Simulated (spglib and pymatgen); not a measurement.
Space group I422 (No. 97); a = b = 6.704 Å, c = 5.376 Å, α = β = γ = 90.00°

```tsv
atom	site	symmetry	x	y	z
Mn	2b	422	0.0000	0.0000	0.5000
Fe	2a	422	0.0000	0.0000	0.0000
Sn	8j	..2	0.3370	0.1630	0.2500
```

**Question.** Expand the sites to the full conventional cell.

**Answer.** 12 atoms, in fractional coordinates:

| atom | x | y | z |
|---|---|---|---|
| Mn | 0.0000 | 0.0000 | 0.5000 |
| Mn | 0.5000 | 0.5000 | 0.0000 |
| Fe | 0.0000 | 0.0000 | 0.0000 |
| Fe | 0.5000 | 0.5000 | 0.5000 |
| Sn | 0.1630 | 0.3370 | 0.7500 |
| Sn | 0.1630 | 0.6630 | 0.2500 |
| Sn | 0.3370 | 0.1630 | 0.2500 |
| Sn | 0.3370 | 0.8370 | 0.7500 |
| Sn | 0.6630 | 0.1630 | 0.7500 |
| Sn | 0.6630 | 0.8370 | 0.2500 |
| Sn | 0.8370 | 0.3370 | 0.2500 |
| Sn | 0.8370 | 0.6630 | 0.7500 |

Structure: Materials Project mp-1221751, relaxed with DFT. By spglib and pymatgen, symprec 0.01 Å.
